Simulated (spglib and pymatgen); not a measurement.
A powder of NaDyO2 is trigonal.

Simulated powder pattern, Cu Kα, λ = 1.54184 Å (kinematic, ideal powder, no thermal factors, no anomalous dispersion; the 18 strongest lines at most, above 1 %, up to 2θ = 90°):

```csv
2θ (°),I/Imax (%)
16.19,100
30.88,56
32.32,65
32.71,22
37.61,88
41.19,23
49.70,20
53.99,30
54.50,27
56.75,24
63.50,7.6
64.34,9.7
64.57,20
65.04,10
67.66,14
76.64,7.5
80.29,8.4
88.80,8.6
```

Q: Assign Miller indices and find the cell.

A: Centring R, a = 3.3970 Å, b = 3.3970 Å, c = 16.4245 Å, α = 90.00°, β = 90.00°, γ = 120.00°. Lines: 16.19° (0003), 30.88° (1 0 -1 1), 32.32° (0 1 -1 2), 32.71° (0006), 37.61° (1 0 -1 4), 41.19° (0 1 -1 5), 49.70° (1 0 -1 7), 53.99° (1 1 -2 0), 54.50° (0 1 -1 8), 56.75° (1 1 -2 3), 63.50° (0 2 -2 1), 64.34° (2 0 -2 2), 64.57° (1 1 -2 6), 65.04° (1 0 -1 10), 67.66° (0 2 -2 4), 76.64° (1 1 -2 9), 80.29° (2 0 -2 8), 88.80° (1 2 -3 2). The structure behind the pattern has space group R-3m, hexagonal axes (No. 166); the lines alone need not fix it.

Structure: Materials Project mp-1101653, relaxed with DFT. Analysis: spglib and pymatgen, 0.01 Å.
